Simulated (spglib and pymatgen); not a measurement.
Total pair distribution g(r) of the ideal crystal, all pairs weighted alike, broadened by a Gaussian of σ = 0.08 Å:

```json
[
 {"r (Å)": "0.7", "g(r)": "0.00"},
 {"r (Å)": "0.8", "g(r)": "0.06"},
 {"r (Å)": "0.9", "g(r)": "0.96"},
 {"r (Å)": "1.0", "g(r)": "3.14"},
 {"r (Å)": "1.1", "g(r)": "2.25"},
 {"r (Å)": "1.2", "g(r)": "0.36"},
 {"r (Å)": "1.3", "g(r)": "0.14"},
 {"r (Å)": "1.4", "g(r)": "0.83"},
 {"r (Å)": "1.5", "g(r)": "1.30"},
 {"r (Å)": "1.6", "g(r)": "1.58"},
 {"r (Å)": "1.7", "g(r)": "2.65"},
 {"r (Å)": "1.8", "g(r)": "1.39"},
 {"r (Å)": "1.9", "g(r)": "0.18"},
 {"r (Å)": "2.0", "g(r)": "0.01"},
 {"r (Å)": "2.1", "g(r)": "0.00"},
 {"r (Å)": "2.2", "g(r)": "0.01"},
 {"r (Å)": "2.3", "g(r)": "0.10"},
 {"r (Å)": "2.4", "g(r)": "0.24"},
 {"r (Å)": "2.5", "g(r)": "0.48"},
 {"r (Å)": "2.6", "g(r)": "0.77"},
 {"r (Å)": "2.7", "g(r)": "0.97"},
 {"r (Å)": "2.8", "g(r)": "0.97"},
 {"r (Å)": "2.9", "g(r)": "0.88"},
 {"r (Å)": "3.0", "g(r)": "0.95"},
 {"r (Å)": "3.1", "g(r)": "1.18"},
 {"r (Å)": "3.2", "g(r)": "1.34"},
 {"r (Å)": "3.3", "g(r)": "1.13"},
 {"r (Å)": "3.4", "g(r)": "1.12"},
 {"r (Å)": "3.5", "g(r)": "1.30"},
 {"r (Å)": "3.6", "g(r)": "1.23"},
 {"r (Å)": "3.7", "g(r)": "1.06"},
 {"r (Å)": "3.8", "g(r)": "1.07"},
 {"r (Å)": "3.9", "g(r)": "1.04"},
 {"r (Å)": "4.0", "g(r)": "0.90"},
 {"r (Å)": "4.1", "g(r)": "1.06"},
 {"r (Å)": "4.2", "g(r)": "1.25"},
 {"r (Å)": "4.3", "g(r)": "1.36"},
 {"r (Å)": "4.4", "g(r)": "1.42"},
 {"r (Å)": "4.5", "g(r)": "1.16"},
 {"r (Å)": "4.6", "g(r)": "0.95"},
 {"r (Å)": "4.7", "g(r)": "0.85"},
 {"r (Å)": "4.8", "g(r)": "0.84"},
 {"r (Å)": "4.9", "g(r)": "1.02"},
 {"r (Å)": "5.0", "g(r)": "0.97"},
 {"r (Å)": "5.1", "g(r)": "0.73"},
 {"r (Å)": "5.2", "g(r)": "0.84"},
 {"r (Å)": "5.3", "g(r)": "0.96"},
 {"r (Å)": "5.4", "g(r)": "0.93"},
 {"r (Å)": "5.5", "g(r)": "0.90"},
 {"r (Å)": "5.6", "g(r)": "0.90"},
 {"r (Å)": "5.7", "g(r)": "1.05"},
 {"r (Å)": "5.8", "g(r)": "1.06"},
 {"r (Å)": "5.9", "g(r)": "1.03"},
 {"r (Å)": "6.0", "g(r)": "1.10"}
]
```

Which structure gives this pair distribution?
A) CsH4NF2, Pnma (No. 62), a = 7.3882 Å, b = 4.2017 Å, c = 13.7462 Å, α = β = γ = 90.00°
B) BeH4NF3, P2₁2₁2₁ (No. 19), a = 4.3714 Å, b = 6.0178 Å, c = 13.9582 Å, α = β = γ = 90.00°
C) ZrH3NF4, P-1 (No. 2), a = 6.1467 Å, b = 8.1915 Å, c = 8.7000 Å, α = 106.97°, β = 104.00°, γ = 106.73°
D) SiH8(NF3)2, P6₃mc (No. 186), a = b = 5.9389 Å, c = 9.6209 Å, α = β = 90.00°, γ = 120.00°

B, BeH4NF3, P2₁2₁2₁ (No. 19), a = 4.3714 Å, b = 6.0178 Å, c = 13.9582 Å, α = β = γ = 90.00°

Other candidates: SiH8(NF3)2, DFT-relaxed, Materials Project mp-759722; CsH4NF2, DFT-relaxed, Materials Project mp-1198073; ZrH3NF4, DFT-relaxed, Materials Project mp-24508.

Coordinates from mp-723049 of the Materials Project (computed, not measured). Worked out with spglib and pymatgen to 0.01 Å.
